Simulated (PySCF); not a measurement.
Gas-phase reaction: 2 SiOCl2 + 2 SiCl4 ⇌ 4 SiCl3 + O2

Energies from PySCF, thermal terms from the rigid-rotor harmonic-oscillator model, ideal gas at 1 bar. † marks an energy on the PBE0/def2-TZVP geometry and frequencies; other levels use their own. MP2 freezes the core. Open shells (unrestricted): SiCl3 (multiplicity 2), O2 (multiplicity 3); the rest are closed-shell singlets. B3LYP is the form with VWN-RPA correlation. SiOCl2: computed as isolated molecules; such fragments, hydroxides, amides, oligomers or adducts are transient or little studied in the gas. MP2 isn't extrapolated to the basis-set limit.

B3LYP/def2-TZVP† gives ΔH°(298 K) = 846 kJ.

Problem. What do PBE0/def2-TZVP, PBE0/def2-SVP†, MP2/def2-TZVPP† give?

Solution. PBE0/def2-TZVP: 826 kJ; PBE0/def2-SVP†: 767 kJ; MP2/def2-TZVPP†: 986 kJ. For scale, ΔH°(298 K) is 846 kJ at this level, 935 kJ at ωB97M-V/def2-TZVP†, and runs from 617 to 1399 kJ over the 20 levels computed.
